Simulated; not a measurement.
How far to go with the k-point mesh: CsLaS₂ (R3m, 4 atoms in the cell)

```
CsLaS2
1.0
    2.15515     1.24428     8.06014
   -2.15515     1.24428     8.06014
    0.00000    -2.48855     8.06014
Cs La S
1 1 2
Direct
  0.00207   0.00207   0.00207
  0.50000   0.50000   0.50000
  0.22909   0.22909   0.22909
  0.77091   0.77091   0.77091
```

Method: PBEsol, default PAW files made with PBE (plane waves).

Base settings: basis.ecutwfc = 420 eV; kpoints.mp_grid.grid = 7 7 7; hamiltonian.xc = pbesol; hamiltonian.pseudopotentials = {kind: paw} (the program's default PAW files); scf.occupations.method = fixed.

The second cell is the first with its lattice scaled by 0.98.

Only quantities that move along the ladder and can be compared are tabulated.

The count of work is k-points × plane waves × bands × iterations; it is no time. Core times come from one kind of shared machine, to one figure; runs under 30 s give none.

The starting cell comes from a database of computed structures (which also holds hypothetical and non-ambient phases and stackings), without a prior relaxation at this level. Its lattice was rescaled by up to half a per cent. One atom was moved a little off its site on purpose. The program's pressure includes its estimate of the finite-basis (Pulay) stress.

```csv
kpoints.mp_grid.grid,free energy less the last step's (meV/atom),energy of the compressed cell less the first (meV/atom),pressure (GPa),largest difference of a force vector from the last step's (eV/Å),gap on the mesh (eV),count of work / last,core time / last (rough)
2 2 2,46.79,8.50,-0.74,0.036,2.350,0.0051,–
3 3 3,7.10,4.01,-1.07,0.006,2.617,0.0090,–
4 4 4,1.98,3.36,-1.12,0.004,2.378,0.019,–
5 5 5,0.41,3.12,-1.13,0.000,2.474,0.028,–
6 6 6,0.07,3.04,-1.14,0.000,2.381,0.048,–
7 7 7,0.02,3.03,-1.14,0.000,2.430,0.066,–
8 8 8,0.00,3.02,-1.14,0.000,2.381,0.097,–
9 9 9,0.00,3.02,-1.14,0.000,2.411,0.13,–
10 10 10,0.00,3.02,-1.14,0.000,2.381,0.17,0.2
11 11 11,0.00,3.02,-1.14,0.000,2.401,0.22,0.4
12 12 12,0.00,3.02,-1.14,0.000,2.381,0.28,0.4
13 13 13,0.00,3.02,-1.14,0.000,2.395,0.34,0.5
14 14 14,0.00,3.02,-1.14,0.000,2.381,0.43,0.6
16 16 16,0.00,3.02,-1.14,0.000,2.381,0.62,0.6
17 17 17,0.00,3.02,-1.14,0.000,2.389,0.73,0.7
19 19 19,0.00,3.02,-1.14,0.000,2.388,1.0,1
```

Coarsest kpoints.mp_grid.grid that holds the energy of the compressed cell less the first within 0.5 meV/atom of the last step, with all finer ones: 4 4 4, at 0.019 of the last step's count of work; the step before is off by 0.99 meV/atom.

Coarsest kpoints.mp_grid.grid that holds the pressure within 0.2 GPa of the last step, with all finer ones: 3 3 3, at 0.0090 of the last step's count of work; the step before is off by 0.41 GPa.

Coarsest kpoints.mp_grid.grid that holds the forces within 0.02 eV/Å of the last step, with all finer ones: 3 3 3, at 0.0090 of the last step's count of work; the step before is off by 0.036 eV/Å.

The energy difference between the two cells stays within 1 meV/atom of the last step's from 3 3 3 on, the total only from 5 5 5 on: much of the error is common to both cells and cancels.

The gap on the mesh jumps up and down from mesh to mesh; it is no smooth measure of convergence.

Keys are those of the program.
